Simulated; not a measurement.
**What each level gives and costs: Pb2SeS (P4/mmm, 4 atoms in the cell)**

```xyz
4
Lattice="4.2236 0.0000 0.0000 0.0000 4.2236 0.0000 0.0000 0.0000 5.9882" Properties=species:S:1:pos:R:3 pbc="T T T"
Pb     0.0000     0.0000     0.0000
Pb     2.1118     2.1118     2.9941
Se     2.1118     2.1118     0.0000
S      0.0000     0.0000     2.9941
```

Program: an electronic-structure code, default PAW files made with PBE; each row names its functional.

Base settings: basis.ecutwfc = 420 eV; kpoints.mp_grid.grid = 4 4 3; hamiltonian.xc = hse06; hamiltonian.pseudopotentials = {kind: paw} (the program's default PAW files); scf.occupations.method = gaussian; scf.occupations.width = 0.01 eV.

Differences are taken from HSE06, a reference of convenience: it is no measurement, and no ranking of the functionals follows.

Core times come from one kind of shared machine and are given to one figure; runs under 30 s give none.

The starting cell comes from a database of computed structures (which also holds hypothetical and non-ambient phases and stackings), without a prior relaxation at this level. Its lattice was rescaled by a random factor within 2.5 % of one. Spin-orbit coupling is off. The program's pressure includes its estimate of the finite-basis (Pulay) stress.

```csv
level,gap on the mesh less reference (eV),pressure less reference (GPa),core time / reference (rough)
PBEsol,-0.492,-1.99,–
PBE0,0.602,0.05,0.7
HSE06,0.000,0.00,1
```

Keys are those of the program.
